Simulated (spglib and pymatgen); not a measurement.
Dy2NiSb4: a form to analyse

This cell was written in a non-standard basis with a shifted origin.

```cif
data_Dy2NiSb4
_chemical_formula_sum 'Dy2 Ni1 Sb4'
_space_group_name_H-M_alt 'P 1'
_space_group_IT_number 1
_cell_length_a 10.28124
_cell_length_b 9.33456
_cell_length_c 10.28124
_cell_angle_alpha 24.780
_cell_angle_beta 34.480
_cell_angle_gamma 24.780
loop_
_space_group_symop_operation_xyz
  'x, y, z'
loop_
_atom_site_label
_atom_site_type_symbol
_atom_site_fract_x
_atom_site_fract_y
_atom_site_fract_z
_atom_site_occupancy
Dy1 Dy 0.08834 0.92045 0.30945 1
Dy2 Dy 0.58834 0.39065 0.80945 1
Ni1 Ni 0.58834 0.65555 0.30945 1
Sb1 Sb 0.08834 0.15555 0.80945 1
Sb2 Sb 0.58834 0.15555 0.30945 1
Sb3 Sb 0.08834 0.28367 0.30945 1
Sb4 Sb 0.58834 0.02743 0.80945 1
```

**Question.** Find the space group, the conventional cell and the occupied Wyckoff positions.

**Answer.** Tetragonal, point group -42m, Pearson symbol tP7; the primitive cell holds 7 atoms. Sites, in one of the equivalent choices of origin:

Space group P-4m2 (No. 115); a = 4.309 Å, b = 4.309 Å, c = 9.335 Å, α = 90.00°, β = 90.00°, γ = 90.00°

| atom | site | symmetry | x | y | z |
|---|---|---|---|---|---|
| Dy | 2g | 2mm. | 0.5000 | 0.0000 | 0.2351 |
| Ni | 1b | -4m2 | 0.5000 | 0.5000 | 0.0000 |
| Sb | 1c | -4m2 | 0.5000 | 0.5000 | 0.5000 |
| Sb | 1d | -4m2 | 0.0000 | 0.0000 | 0.5000 |
| Sb | 2g | 2mm. | 0.0000 | 0.5000 | 0.1281 |

Structure: Materials Project mp-1225313, relaxed with DFT. Analysis: spglib and pymatgen, 0.01 Å.
